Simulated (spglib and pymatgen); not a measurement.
# Y$_{5}$SbPd$_{2}$: one structure

The cell below is in an arbitrary setting: basis, origin, orientation and order of atoms are not standard.

```
Y5SbPd2
1.0
   -3.87533    -3.87533     6.86420
    0.00000    -7.75066    13.72839
   -3.87533    11.62599    -6.86420
Pd Sb Y
4 2 10
Direct
  0.29522   0.21560   0.72343
  0.02240   0.21560   0.45061
  0.06804   0.94278   0.95061
  0.24958   0.48842   0.22343
  0.90881   0.21560   0.83702
  0.40881   0.21560   0.33702
  0.54823   0.81276   0.88560
  0.48423   0.18876   0.57360
  0.83339   0.24244   0.60044
  0.65881   0.71560   0.08702
  0.64539   0.93044   0.78844
  0.36023   0.50076   0.07360
  0.67223   0.50076   0.38560
  0.76939   0.61844   0.28844
  0.95739   0.93044   0.10044
  0.15881   0.71560   0.58702
```

Q: What is the symmetry of this crystal? Give space group, standard cell and sites.

A: Tetragonal, point group 4/mmm, Pearson symbol tI32; the primitive cell holds 16 atoms. Sites, in one of the equivalent choices of origin:

Space group I4/mcm (No. 140); a = b = 7.751 Å, c = 13.728 Å, α = β = γ = 90.00°

```tsv
atom	site	symmetry	x	y	z
Y	4c	4/m..	0.0000	0.0000	0.0000
Y	16l	..m	0.3440	0.1560	0.1426
Sb	4a	422	0.0000	0.0000	0.2500
Pd	8h	m.2m	0.1364	0.3636	0.0000
```

The structure is the DFT-relaxed one (GGA, GGA+U or r2SCAN) of Materials Project entry mp-1207717. By spglib and pymatgen, symprec 0.01 Å.
